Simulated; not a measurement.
# Photoemission of amorphous SiCO, part 7 of 7

Aim: make a small model of amorphous SiCO and see how disorder spreads its core levels and valence spectrum.

DFT, LDA, plane-wave PAW, default files, scalar-relativistic.

So far. Step 7 (Valence states): The largest force component on a free atom is 0.029 eV/Å, so the atoms are at rest for these settings too.

### 8. Core holes

XPS shifts tell sites apart. Each chosen atom gets a core hole in a self-consistent pass of its own.

Contents of input.yaml:

```yaml
crystal:
  lattice:
    - [8.400328157, 0.0, 0.0]
    - [0.0, 8.400328157, 0.0]
    - [0.0, 0.0, 8.400328157]
  atoms:
    - { symbol: Si_h, position: [0.3704834498, 0.3596664622, 0.2448592702] }
    - { symbol: Si_h, position: [0.4277987739, 0.999192626, 0.4335797413] }
    - { symbol: Si, position: [0.6239676288, 0.4303253403, 0.7262080883] }
    - { symbol: Si, position: [0.2060984942, 0.0727289048, 0.7776653857] }
    - { symbol: Si, position: [0.8196236305, -0.098004892, 0.258129619] }
    - { symbol: Si, position: [0.0664496373, 0.073348738, 0.5135993724] }
    - { symbol: Si, position: [0.5998035499, 0.4910000244, 0.0208915792] }
    - { symbol: Si, position: [0.9236217929, 0.4858712898, 0.5567659308] }
    - { symbol: Si, position: [0.443984824, 0.1477122341, 0.9192912113] }
    - { symbol: Si, position: [0.6031792326, 0.891990428, 0.9523553396] }
    - { symbol: Si, position: [0.5391111098, 0.7694438552, 0.5801304012] }
    - { symbol: Si, position: [0.8097031738, 0.7538166817, 0.5084187846] }
    - { symbol: Si, position: [0.2662856512, 0.8025795535, 0.8111861596] }
    - { symbol: Si, position: [0.8680256996, 0.7126863158, 0.0631428077] }
    - { symbol: O_h, position: [0.4747952362, 0.5966485857, 0.4986708436] }
    - { symbol: O_h, position: [0.1820752842, 0.7528161434, -0.0169938082] }
    - { symbol: O, position: [0.1700067938, 0.7053012736, 0.6718166961] }
    - { symbol: O, position: [0.2380268885, 1.0364095781, 0.4200434386] }
    - { symbol: O, position: [0.1659693835, 0.1643537665, 0.101844143] }
    - { symbol: O, position: [0.9449906268, 0.0783677375, 0.99082157] }
    - { symbol: O, position: [0.0957152183, 0.5034871241, -0.0540726952] }
    - { symbol: O, position: [0.7739359776, 0.5447788589, 1.0887252892] }
    - { symbol: O, position: [0.4806165646, 0.4997192613, 0.1708312025] }
    - { symbol: O, position: [0.7823304112, 0.814131007, 0.9154364268] }
    - { symbol: O, position: [0.5157547442, 0.1665182686, 0.4912586601] }
    - { symbol: O, position: [0.8188771484, 0.4229446944, 0.7056856557] }
    - { symbol: O, position: [0.4776906811, 0.9631609614, 0.2451019208] }
    - { symbol: O, position: [-0.1228686662, 0.2528267177, 0.3184547842] }
    - { symbol: C_h, position: [0.5685389015, 0.3167471589, 0.8961051719] }
    - { symbol: C_h, position: [0.5522707699, 0.6026426632, 0.8413609687] }
    - { symbol: C, position: [0.4842762992, 0.7554870327, 0.8045227624] }
    - { symbol: C, position: [0.9110325494, -0.0674054369, 0.4553424515] }
    - { symbol: C, position: [0.6119300413, 0.9112300854, 0.1780672139] }
    - { symbol: C, position: [-0.0460999296, 0.2826961259, 0.4345210127] }
    - { symbol: C, position: [0.4770491564, 0.3167354887, 0.4378808538] }
    - { symbol: C, position: [0.0705520232, 0.6363585811, -0.008134214] }
    - { symbol: C, position: [0.0841243599, 0.1045300414, -0.0284824469] }
    - { symbol: C, position: [0.5196968293, 0.4423197028, 0.5317821766] }
    - { symbol: C, position: [0.1736040353, 0.5472539313, 0.437715897] }
    - { symbol: C, position: [0.3208036408, 0.2031050203, 0.0936687557] }
    - { symbol: C, position: [0.1987727632, 0.4646437237, 0.3173275347] }
    - { symbol: C, position: [0.1153643091, 0.5874393059, 0.5839723019] }
kpoints:
  mp_grid: { grid: [2, 2, 2] }
scf:
  occupations: { method: fermi_dirac, width: 0.03 }
  n_extra_bands: 29
hamiltonian:
  xc: lda
  pseudopotentials: { kind: paw }
output:
  forces: true
  core_levels:
    shells: { Si_h: "2p", O_h: "1s", C_h: "1s" }
    counted_from: conduction_bottom
    add_spin: false
```

Run with:

```console
> dft run input.yaml --threads 8 --pin off --max-ram 40960MiB --backend cuda --events-out ev --progress --plain --runs-dir out
```

Numbers of over 12 decimals in the logs are rounded to 6 here.

The program printed:

```text
[...]
Crystal: 42 atoms, lattice volume = 592.773 Å³
Basis set: ecut = 420 eV, 11633 PW (Γ)
Bands: 127, of which v1, the nominal top of the filled ones, is band 98 counted from 1 (97 counted from 0)
Symmetry: 1 space group operations
[...]
k-points: 8
[...]
SCF iter   1: F=—  HF=-19679.603810 eV  |F-HF|=—  |Δ(HF+E_count)|=         —  Δρ=1.21e-2  dr2=1.18e0  ethr=1.77e-3  ⟨swp⟩=7.9  Hψ=5187  notcnv=0  defer=111
[...]
SCF iter   6: F=—  HF=-19679.338411 eV  |F-HF|=—  |Δ(HF+E_count)|=   2.86e-4  Δρ=2.36e-4  dr2=3.49e-4  ethr=5.53e-7  ⟨swp⟩=2.0  Hψ=1624  notcnv=0  defer=163
[...]
SCF iter  11: F=—  HF=-19679.338285 eV  |F-HF|=—  |Δ(HF+E_count)|=   2.75e-7  Δρ=8.48e-6  dr2=5.06e-7  ethr=1.04e-9  ⟨swp⟩=2.1  Hψ=1505  notcnv=0  defer=163
[...]
SCF iter  13: F=-19679.338285 eV  HF=-19679.338285 eV  |F-HF|=1.53e-8  |Δ(HF+E_count)|=   1.61e-8  Δρ=1.75e-6  dr2=2.03e-8  ethr=5.10e-11  ⟨swp⟩=14.0  Hψ=5599  notcnv=0
SCF 1 converged in 13 iterations: F = -19679.338285 eV  dr2 = 2.03e-8
[...]
NSCF: frozen V_eff on 8 k-points
[...]
SCF converged after 13 iterations
[...]
--- Core levels from the conduction bottom, as differences alone (as output.core_levels.counted_from types it; a hole's nearest image at 8.4 Å) ---
  the holes have no spin, as output.core_levels.add_spin types it
  atom         alike  shell      binding/eV   shift/eV difference/eV images/eV   SCF
  Si_h 0           1     2p               –     +0.000       100.070         –    18
  Si_h 1           1     2p               –     +1.328       101.397         –    20
  O_h 14           1     1s               –     +0.000       526.859         –    21
  O_h 15           1     1s               –     +0.403       527.262         –    21
  C_h 28           1     1s               –     +0.000       277.913         –    20
  C_h 29           1     1s               –     +0.715       278.628         –    23
  the dataset of Si_h with a 2p hole: scattering error 0.000 eV (0.000 eV in the local channel); free atom: scalar-relativistic, large and small components
  the two lines of Si_h's 2p: 2p1/2 +0.408 eV and 2p3/2 -0.204 eV off its levels, 1 : 2 in strength
  the dataset of O_h with a 1s hole: scattering error 0.001 eV (0.001 eV in the local channel); free atom: scalar-relativistic, large and small components
  the dataset of C_h with a 1s hole: scattering error 0.003 eV (0.001 eV in the local channel); free atom: scalar-relativistic, large and small components
```

It took 6 s on 1 × NVIDIA GB200 with 8 threads of Arm Neoverse V2, shared host; peak memory 1.5 GiB; 22 s of CPU time.

Each level is the free energy with the hole less that without it. The electron stays in the lowest empty state, so these are excitation energies, not binding energies. The hole's nearest image is 8.4 Å away, and the holes carry no spin, so absolute levels are rough.

```tsv
atom	region	shell	level (eV)	shift (eV)	potential at nucleus, shift (V)	j lines (eV)	doubts
Si1	-	2p	100.07	-1.33	-1.53	100.48 / 99.87	-
Si2	-	2p	101.40	+0.00	+0.00	101.81 / 101.19	-
O15	-	1s	526.86	-0.40	+0.16	-	-
O16	-	1s	527.26	+0.00	+0.00	-	-
C29	-	1s	277.91	-0.72	-0.81	-	-
C30	-	1s	278.63	+0.00	+0.00	-	-
```

Levels of p, d and f shells are means over their two j lines, weighted by degeneracy; the splitting comes from the atom's own solve. Shifts count from the last listed atom of each element. With the electron kept in the cell, its attraction to the hole differs by site and enters these shifts. A higher potential at the nucleus binds core electrons more tightly, so that column is a rough initial-state shift.

The Si 2p lines of the listed atoms alone (other atoms of the cell aren't counted), as Gaussians 0.3 eV wide, no depth weighting. Table of intensity by Si 2p level; read off at these points:

```tsv
Si 2p level (eV)	intensity (%)
99.20	1.3e-4
99.40	0.126
99.60	11.4
99.80	87.3
99.87	99.8
100.00	57.5
100.20	7.94
100.40	41.4
100.47	49.8
100.60	31.6
100.80	2.94
101.00	31.7
101.20	99.8
101.40	27.3
101.60	14.3
101.80	49.9
102.00	15.6
102.20	0.425
102.40	9.7e-4
```

The O 1s lines of the listed atoms alone (other atoms of the cell aren't counted), as Gaussians 0.5 eV wide, no depth weighting. Table of intensity by O 1s level; read off at these points:

```tsv
O 1s level (eV)	intensity (%)
525.90	0.00294
526.00	0.0221
526.10	0.133
526.20	0.640
526.30	2.47
526.40	7.64
526.50	19.0
526.60	38.0
526.70	61.7
526.80	82.9
526.90	95.3
527.00	99.6
527.07	100.0
527.10	99.8
527.20	96.7
527.30	86.2
527.40	66.5
527.50	42.6
527.60	22.2
527.70	9.35
527.80	3.16
527.90	0.858
528.00	0.187
528.10	0.0325
528.20	0.00454
```

The C 1s lines of the listed atoms alone (other atoms of the cell aren't counted), as Gaussians 0.5 eV wide, no depth weighting. Table of intensity by C 1s level; read off at these points:

C 1s level (eV), intensity (%) and a bar:
```
   277.00          0 
   277.10          0 
   277.20          0 
   277.30          2 
   277.40          5 ##
   277.50         15 #####
   277.60         34 ##########
   277.70         60 ##################
   277.80         87 ##########################
   277.90        100 ##############################
   277.92        100 ##############################
   278.00         93 ############################
   278.10         72 ######################
   278.20         53 ################
   278.30         49 ###############
   278.40         63 ###################
   278.50         85 ##########################
   278.60         99 ##############################
   278.62        100 ##############################
   278.70         94 ############################
   278.80         72 ######################
   278.90         44 #############
   279.00         22 ######
   279.10          8 ###
   279.20          3 #
   279.30          1 
   279.40          0 
   279.50          0 
   279.60          0
```

### 9. Summary of results

* strongest listed peak within 13 eV of the zero, at 1486.7 eV: 11.1 eV binding, led by Si 3s
* strongest listed peak within 13 eV of the zero, at 21.2 eV: 4.6 eV binding, mostly O 2p
* spread of the Si level over the listed sites: 1.33 eV
* spread of the O level over the listed sites: 0.40 eV
* spread of the C level over the listed sites: 0.72 eV

**Reading.** Over the listed sites the core levels spread as follows: Si 1.33 eV, O 0.40 eV and C 0.72 eV. Among the sites run, the most bound Si 2p level is that of Si2, bonded to 3 O and 1 Si; the least bound, 1.33 eV shallower, that of Si1, bonded to 3 C and 1 O. That is the order that electronegative neighbours give as a rule, though screening of the hole enters too. Among the sites run, the most bound O 1s level is that of O16, bonded to 1 Si and 1 C; the least bound, 0.40 eV shallower, that of O15, bonded to 1 Si and 1 C. These are excitation energies with the electron kept in the cell, so its attraction to the hole, which differs by site, enters the order. At 21.2 eV the valence spectrum has its highest listed peaks within 10.8 eV at 4.0 eV (O 2p), 4.6 eV (O 2p), 6.0 eV (O 2p), 6.9 eV (O 2p) and 7.4 eV (O 2p). At 1486.7 eV the valence spectrum has its highest listed peaks within 25.2 eV at 19.7 eV (O 2s), 20.5 eV (O 2s), 21.7 eV (O 2s), 22.5 eV (O 2s) and 23.1 eV (O 2s). The shell named is the one with most of the intensity, cross sections included, not always the one with most states there. In the main run, from 1486.7 eV towards hard X-rays the Si 3s share grows by 10 points, as its cross section falls more slowly with photon energy than those of the shells it gains on. The spectra rest on a 2×2×2 mesh, so closely spaced maxima can be ripples of the mesh. The dynamics last under a picosecond in a cell of a few dozen atoms, so the model holds more coordination defects than a real glass, and only a few sites got holes. The model has no clear gap, though such a glass is an insulator or semiconductor: dangling, strained and miscoordinated bonds left by the fast quench fill it, and the semilocal gap is too small to begin with.

[Logs are printed without paths, hosts, clocks, repeated set-up lines and the standing remarks that a program may print on its own settings, such as how far it seeks lower states.]

[Hosts, paths, dates, database ids (printed as entryN), source tags and the programs' standing remarks are cut or masked in the printed files.]

[Maps of the electrostatic potential energy from the program leave out the sawtooth potential of an applied field or a dipole correction, so their vacuum need not be flat; work functions include it.]
